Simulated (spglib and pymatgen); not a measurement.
SmAlAu: a form to analyse

This cell was written in a non-standard basis with a shifted origin.

```cif
data_Al4Au4Sm4
_chemical_formula_sum 'Al4 Au4 Sm4'
_space_group_name_H-M_alt 'P 1'
_space_group_IT_number 1
_cell_length_a 7.77084
_cell_length_b 7.37311
_cell_length_c 8.98992
_cell_angle_alpha 90.000
_cell_angle_beta 149.814
_cell_angle_gamma 90.000
loop_
_space_group_symop_operation_xyz
  'x, y, z'
loop_
_atom_site_label
_atom_site_type_symbol
_atom_site_fract_x
_atom_site_fract_y
_atom_site_fract_z
_atom_site_occupancy
Al1 Al 0.94488 0.35981 0.05598 1
Al2 Al 0.94488 0.51327 0.55598 1
Al3 Al 0.60304 0.85981 0.05598 1
Al4 Al 0.60304 0.01327 0.55598 1
Au1 Au 0.93068 0.97941 0.05598 1
Au2 Au 0.61724 0.39367 0.55598 1
Au3 Au 0.93068 0.89367 0.55598 1
Au4 Au 0.61724 0.47941 0.05598 1
Sm1 Sm 0.22079 0.69522 0.05598 1
Sm2 Sm 0.22079 0.17786 0.55598 1
Sm3 Sm 0.32713 0.67786 0.55598 1
Sm4 Sm 0.32713 0.19522 0.05598 1
```

**Question.** Determine the space group and list the independent atoms.

**Answer.** Orthorhombic, point group mmm, Pearson symbol oP12; the primitive cell holds 12 atoms. Sites, in one of the equivalent choices of origin:

Space group Pnma (No. 62); a = 7.373 Å, b = 4.520 Å, c = 7.771 Å, α = 90.00°, β = 90.00°, γ = 90.00°

```
atom  site  symmetry       x       y       z
----  ----  --------  ------  ------  ------
Sm      4c       .m.  0.0087  0.2500  0.6968
Al      4c       .m.  0.1733  0.2500  0.0791
Au      4c       .m.  0.2929  0.2500  0.4067
```

Coordinates from mp-1102449 of the Materials Project (computed, not measured). By spglib and pymatgen, symprec 0.01 Å.
